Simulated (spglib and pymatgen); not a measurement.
Li$_{5}$Mg in Amm2

```cif
data_Li10Mg2
_chemical_formula_sum 'Li10 Mg2'
_space_group_name_H-M_alt 'Amm2'
_space_group_IT_number 38
_space_group_name_Hall 'A 2 -2'
_cell_length_a 5.04510
_cell_length_b 3.05732
_cell_length_c 15.88359
_cell_angle_alpha 90.000
_cell_angle_beta 90.000
_cell_angle_gamma 90.000
loop_
_space_group_symop_operation_xyz
  'x, y, z'
  '-x, -y, z'
  '-x, y, z'
  'x, -y, z'
  'x, y+1/2, z+1/2'
  '-x, -y+1/2, z+1/2'
  '-x, y+1/2, z+1/2'
  'x, -y+1/2, z+1/2'
loop_
_atom_site_label
_atom_site_type_symbol
_atom_site_symmetry_multiplicity
_atom_site_Wyckoff_symbol
_atom_site_fract_x
_atom_site_fract_y
_atom_site_fract_z
_atom_site_occupancy
Li1 Li 2 b 0.50000 0.50000 0.49808 1
Li2 Li 2 b 0.50000 0.50000 0.83235 1
Li3 Li 2 b 0.50000 0.50000 0.16656 1
Li4 Li 2 a 0.00000 0.00000 0.44544 1
Li5 Li 2 a 0.00000 0.00000 0.11142 1
Mg1 Mg 2 a 0.00000 0.00000 0.77949 1
```

**Question.** Decompose the zone-centre vibrations into irreducible representations and say which are IR or Raman active.

**Answer.** Point group mm2, 6 atoms in the primitive cell, 18 modes. Γ = 6A1 + 6B1 + 6B2. Acoustic: A1 + B1 + B2. IR active: 5A1 + 5B1 + 5B2. Raman active: 5A1 + 5B1 + 5B2. Silent: none. (Labels as in phonopy's character tables, standard setting.)

Coordinates from mp-977122 of the Materials Project (computed, not measured). Worked out with spglib and pymatgen to 0.01 Å.
